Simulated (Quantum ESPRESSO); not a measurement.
Electric field gradients in Cs2TlSbF6

```xyz
10
Lattice="0.0000 4.9184 4.9184 4.9184 0.0000 4.9184 4.9184 4.9184 0.0000" Properties=species:S:1:pos:R:3 pbc="T T T"
Cs     7.3776     7.3776     7.3776
Cs     2.4592     2.4592     2.4592
Tl     4.9184     4.9184     4.9184
Sb     0.0000     0.0000     0.0000
F      2.2104     4.9184     4.9184
F      7.6263     4.9184     4.9184
F      4.9184     2.2104     4.9184
F      4.9184     7.6263     4.9184
F      4.9184     4.9184     2.2104
F      4.9184     4.9184     7.6263
```
The geometry is a computed Materials Project entry, not a measured one. It is Cs2TlSbF6 in Fm-3m; whether this form has been observed was not checked. Stability against distortions was not tested.

Convention: |Vzz| is the largest principal value, η_Q = (Vxx − Vyy)/Vzz, |C_Q| = |eQVzz/h|. Cores are frozen. Against all-electron runs on small test molecules, this scheme's |Vzz| missed by −6 to +4 % (−29 % in KF) on F.

Quadrupole moments taken as inputs (sizes, barn, from the tables of PySCF and pymatgen): ¹³³Cs 0.00343, ¹²¹Sb 0.543.

**Question.** What do the calculations give at each independent site (field gradients by the PAW reconstruction of the field gradient on a scalar-relativistic PBE ground state (a modified build of Quantum ESPRESSO, JTH datasets), 22.5 Ha, k-mesh 4×4×4 through Γ)?

**Answer.** 
| site | site symmetry | Vzz (a.u.) | η_Q | ∣C_Q∣ (MHz) |
|---|---|---|---|---|
| Cs (atoms 1, 2) | -43m | 0 | – | 0 (¹³³Cs) |
| Tl (atom 3) | m-3m | 0 | – | – |
| Sb (atom 4) | m-3m | 0 | – | 0 (¹²¹Sb) |
| F (atoms 5, 6, 7, 8, 9, 10) | 4mm | 0.622 | 0.00 | – |
